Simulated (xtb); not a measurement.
H$_{4}$O$_{4}$Zr, charge -1, doublet, geometry from GFN2-xTB (such geometries of metal compounds can be far from the true shape) (the multiplicity is a formal guess); GFN2-xTB (xtb).

Input for xtb:
```
$ xtb mol.xyz --gfn 2 --chrg -1 --uhf 1 --acc 0.1 --json

# file mol.xyz
9

Zr    -0.00000000     0.00000000     0.00000000
O      1.83847888     0.16138892    -0.69270005
H      2.16155691     0.97998391    -0.27283037
O      0.50617592     0.27569578     1.88511594
H      1.24883867    -0.34422648     2.00724769
O     -1.09156123     1.08410997    -1.23251126
H     -1.29839809     0.45934926    -1.95199739
O     -1.25309357    -1.52119466     0.04009537
H     -2.11199749    -1.09510669     0.21758008
```

**Question.** Write the output that xtb gives for this input, abridged.

**Answer.** 
```
   ID    Z sym.   atoms
    1   40 Zr     1
    2    8 O      2, 4, 6, 8
    3    1 H      3, 5, 7, 9

           -------------------------------------------------
          |                Calculation Setup                |
           -------------------------------------------------

molecular fragmentation (1/2 indicates fragments):
111111122
# atoms in fragment 1/2:     7     2
 fragment masses (1/2) :      142.25       17.01
CMA distance (Bohr)    :   4.200
constraining FC (au)   :  0.0500

           -------------------------------------------------
          |                 G F N 2 - x T B                 |
           -------------------------------------------------

          ...................................................
          :                      SETUP                      :
          :.................................................:
          :  # basis functions                  30          :
          :  # atomic orbitals                  29          :
          :  # shells                           15          :
          :  # electrons                        33          :
          :  max. iterations                   250          :
          :  Hamiltonian                  GFN2-xTB          :
          :  restarted?                      false          :
          :  GBSA solvation                  false          :
          :  PC potential                    false          :
          :  electronic temp.          300.0000000     K    :
          :  accuracy                    0.1000000          :
          :  -> integral cutoff          0.3500000E+02      :
          :  -> integral neglect         0.1000000E-08      :
          :  -> SCF convergence          0.1000000E-06 Eh   :
          :  -> wf. convergence          0.1000000E-04 e    :
          :  Broyden damping             0.4000000          :
          :  net charge                         -1          :
          :  unpaired electrons                  1          :
          ...................................................

 iter      E             dE          RMSdq      gap      omega  full diag
   1    -20.0770095 -0.200770E+02  0.733E+00    0.95       0.0  T
   2    -20.2642791 -0.187270E+00  0.415E+00    0.76       1.0  T
   3    -20.2699390 -0.565989E-02  0.233E+00    0.78       1.0  T
   4    -20.2704395 -0.500510E-03  0.434E-01    0.80       1.0  T
   5    -20.2706868 -0.247367E-03  0.149E-01    0.80       1.0  T
[...]
         :: total energy             -20.188232227954 Eh    ::
[...]
     2   8 O        1.504    -0.686    27.446     7.065
     3   1 H        1.066     0.246     0.886     1.470
     4   8 O        1.504    -0.686    27.446     7.065
     5   1 H        1.066     0.246     0.886     1.470
     6   8 O        1.504    -0.686    27.446     7.065
     7   1 H        1.066     0.246     0.886     1.470
     8   8 O        1.504    -0.686    27.446     7.065
     9   1 H        1.066     0.246     0.886     1.470

 Mol. C6AA /au·bohr⁶  :       1151.095797
 Mol. C8AA /au·bohr⁸  :      53571.590542
 Mol. α(0) /au        :         59.132196

Wiberg/Mayer (AO) data.
largest (>0.10) Wiberg bond orders for each atom

 ---------------------------------------------------------------------------
     #   Z sym  total        # sym  WBO       # sym  WBO       # sym  WBO
 ---------------------------------------------------------------------------
     1  40 Zr   3.594 --     4 O    0.839     8 O    0.839     2 O    0.839
                             6 O    0.839
     2   8 O    1.834 --     3 H    0.875     1 Zr   0.839
     3   1 H    0.939 --     2 O    0.875
     4   8 O    1.834 --     5 H    0.875     1 Zr   0.839
     5   1 H    0.939 --     4 O    0.875
     6   8 O    1.834 --     7 H    0.875     1 Zr   0.839
     7   1 H    0.939 --     6 O    0.875
     8   8 O    1.834 --     9 H    0.875     1 Zr   0.839
     9   1 H    0.939 --     8 O    0.875
 ---------------------------------------------------------------------------

Topologies differ in total number of bonds
Writing topology from bond orders to xtbtopo.mol

molecular dipole:
                 x           y           z       tot (Debye)
 q only:        0.000      -0.000       0.000
   full:       -0.000      -0.000       0.000       0.000
molecular quadrupole (traceless):
                xx          xy          yy          xz          yz          zz
 q only:        1.827       0.238      -0.921       1.686       0.870      -0.906
  q+dip:        3.411       1.303      -2.557       3.022       0.278      -0.853
   full:        3.160       1.168      -2.331       2.806       0.319      -0.829

           -------------------------------------------------
          | TOTAL ENERGY              -20.188232227954 Eh   |
          | GRADIENT NORM               0.000030488076 Eh/α |
          | HOMO-LUMO GAP               0.800061539261 eV   |
           -------------------------------------------------

normal termination of xtb
```
